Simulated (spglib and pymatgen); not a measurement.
Given:

```xyz
12
Lattice="7.9440 0.0000 0.0000 0.0000 5.0668 0.0000 0.0000 0.0000 9.5603" Properties=species:S:1:pos:R:3 pbc="T T T"
Ca     6.7005     3.8001     4.1075
Ca     1.2435     1.2667     5.4528
Ca     5.2155     1.2667     8.8876
Ca     2.7285     3.8001     0.6727
Ca     7.7638     3.8001     7.8122
Ca     0.1802     1.2667     1.7481
Ca     4.1522     1.2667     3.0320
Ca     3.7918     3.8001     6.5282
Sn     1.9823     3.8001     3.7353
Sn     5.9617     1.2667     5.8250
Sn     1.9897     1.2667     8.5154
Sn     5.9543     3.8001     1.0448
```

Problem. Find the space group, the conventional cell and the occupied Wyckoff positions.

Solution. Orthorhombic, point group mmm, Pearson symbol oP12; the primitive cell holds 12 atoms. Sites, in one of the equivalent choices of origin:

Space group Pnma (No. 62); a = 7.944 Å, b = 5.067 Å, c = 9.560 Å, α = β = γ = 90.00°

```tsv
atom	site	symmetry	x	y	z
Ca	4c	.m.	0.1565	0.2500	0.5704
Ca	4c	.m.	0.0227	0.2500	0.1828
Sn	4c	.m.	0.2495	0.7500	0.3907
```

The structure is the DFT-relaxed one (GGA, GGA+U or r2SCAN) of Materials Project entry mp-22735. Worked out with spglib and pymatgen to 0.01 Å.
